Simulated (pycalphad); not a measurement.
Computed with pycalphad from the COST 507 light-alloy database (1999), at 1 atm. The data set is of 1999 and partly superseded. Phase fractions are per mole of atoms.

**Question.** Give the equilibrium state of Al-15.93Cu-1.878Mg (wt.%) at 820 K.

**Answer.** fcc, fraction 0.581, with 4.6 Cu, 0.93 Mg wt.%; liquid, fraction 0.419, with 29.4 Cu, 3.0 Mg wt.%.

**Question.** Give the equilibrium state of Al-15.93Cu-1.878Mg (wt.%) at 500 K.

**Answer.** fcc, fraction 0.758, with 0.17 Cu, 0.25 Mg wt.%; ALCU_THETA, fraction 0.159, with 54.0 Cu, no Mg wt.%; SPHASE, fraction 0.083, with 44.8 Cu, 17.1 Mg wt.%.

Database names, with the compositions (at.%) that they take in these runs: ALCU_THETA: Al 67 Cu 32; SPHASE: Al 50 Cu 25 Mg 25. An entry "none" or "no" means that the model of the phase leaves that element out.
